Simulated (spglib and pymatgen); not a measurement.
A powder of La$_{2}$NiO$_{4}$ is tetragonal.

Simulated powder pattern, Cu Kα, λ = 1.54184 Å (kinematic, ideal powder, no thermal factors, no anomalous dispersion; the 18 strongest lines at most, above 1 %, up to 2θ = 90°):

```json
[
 {"2θ (°)": "23.76", "I/Imax (%)": "26"},
 {"2θ (°)": "28.52", "I/Imax (%)": "13"},
 {"2θ (°)": "31.29", "I/Imax (%)": "100"},
 {"2θ (°)": "32.26", "I/Imax (%)": "77"},
 {"2θ (°)": "42.84", "I/Imax (%)": "25"},
 {"2θ (°)": "43.59", "I/Imax (%)": "32"},
 {"2θ (°)": "46.27", "I/Imax (%)": "39"},
 {"2θ (°)": "55.07", "I/Imax (%)": "9.0"},
 {"2θ (°)": "56.55", "I/Imax (%)": "10"},
 {"2θ (°)": "56.92", "I/Imax (%)": "37"},
 {"2θ (°)": "64.88", "I/Imax (%)": "13"},
 {"2θ (°)": "65.28", "I/Imax (%)": "8.9"},
 {"2θ (°)": "67.51", "I/Imax (%)": "12"},
 {"2θ (°)": "75.97", "I/Imax (%)": "9.1"},
 {"2θ (°)": "76.82", "I/Imax (%)": "12"},
 {"2θ (°)": "78.11", "I/Imax (%)": "8.9"},
 {"2θ (°)": "83.87", "I/Imax (%)": "9.3"},
 {"2θ (°)": "89.70", "I/Imax (%)": "9.8"}
]
```

Problem. Index the lines and give the lattice centring and cell parameters.

Solution. Centring I, a = b = 3.9241 Å, c = 12.5204 Å, α = β = γ = 90.00°. Lines: 23.76° (101), 28.52° (004), 31.29° (103), 32.26° (110), 42.84° (105), 43.59° (114), 46.27° (200), 55.07° (116), 56.55° (107), 56.92° (213), 64.88° (215), 65.28° (206), 67.51° (220), 75.97° (217), 76.82° (310), 78.11° (208), 83.87° (314), 89.70° (1 0 11). The structure behind the pattern has space group I4/mmm (No. 139); the lines alone need not fix it.

Coordinates from mp-21326 of the Materials Project (computed, not measured). Analysis: spglib and pymatgen, 0.01 Å.
